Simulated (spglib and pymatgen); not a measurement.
A powder of SiO2 is tetragonal.

Simulated powder pattern, Cu Kα, λ = 1.54184 Å (kinematic, ideal powder, no thermal factors, no anomalous dispersion; the 18 strongest lines at most, above 1 %, up to 2θ = 90°):

```csv
2θ (°),I/Imax (%)
21.67,100
35.49,25
36.26,3.1
42.64,6.7
44.16,4.9
56.10,13
58.95,2.1
63.22,5.2
64.73,5.9
68.65,1.6
69.62,3.8
75.12,3.1
78.35,4.1
80.19,1.6
81.11,3.5
84.11,1.7
87.74,2.0
88.19,2.6
```

Task: What lattice and cell parameters give these lines?

Result: Centring I, a = b = 4.955 Å, c = 7.311 Å, α = β = γ = 90.00°. Lines: 21.67° (101), 35.49° (112), 36.26° (200), 42.64° (211), 44.16° (202), 56.10° (213), 58.95° (310), 63.22° (204), 64.73° (312), 68.65° (303), 69.62° (321), 75.12° (224), 78.35° (215), 80.19° (323), 81.11° (411), 84.11° (116), 87.74° (332), 88.19° (420). The structure behind the pattern has space group I-42d (No. 122); the lines alone need not fix it.

The structure is the DFT-relaxed one (GGA, GGA+U or r2SCAN) of Materials Project entry mp-546794. (spglib and pymatgen; tolerance 0.01 Å.)
